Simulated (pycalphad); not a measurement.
CALPHAD calculation (pycalphad, COST 507 light-alloy database (1999)), 1 atm. No gas phase is included, though pure Ti would boil below 3850 K. The database dates from 1999; later assessments differ in places, in temperatures and in the compounds included. Kinetics are ignored, which matters at the lower temperatures.

Molar enthalpy of W-2.89Ti (at.%) in equilibrium (SER reference):

| T (K) | H (kJ/mol) | phases |
|---|---|---|
| 3850 | 177.82 | liquid |
| 3775 | 173.79 | liquid |
| 3700 | 169.75 | liquid |
| 3550 | 111.70 | bcc + liquid |
| 3475 | 105.80 | bcc |
| 3400 | 102.16 | bcc |
| 3250 | 95.15 | bcc |
| 3100 | 88.49 | bcc |
| 2950 | 82.15 | bcc |
| 2800 | 76.10 | bcc |
| 2650 | 70.31 | bcc |
| 2500 | 64.77 | bcc |
| 2350 | 59.43 | bcc |
| 2200 | 54.30 | bcc |
| 2050 | 49.34 | bcc |
| 1900 | 44.54 | bcc |
| 1750 | 39.88 | bcc |
| 1600 | 35.35 | bcc |
| 1450 | 30.94 | bcc |
| 1300 | 26.63 | bcc |
| 1150 | 22.40 | bcc |
| 1000 | 18.27 | bcc |
| 850 | 14.21 | bcc |
| 700 | 10.23 | bcc |
| 550 | 6.33 | bcc |

Cooling from 3700 K to 3475 K, across the freezing range, releases 64.0 kJ/mol, or 355 J/g. The slope is 54 J/(mol K) in the liquid and 49 J/(mol K) just below the solidus, where it includes any heat of precipitation. Liquidus 3651 K, solidus 3533 K. Changes were sought between steps of 75 K, so a narrower field can be missed.
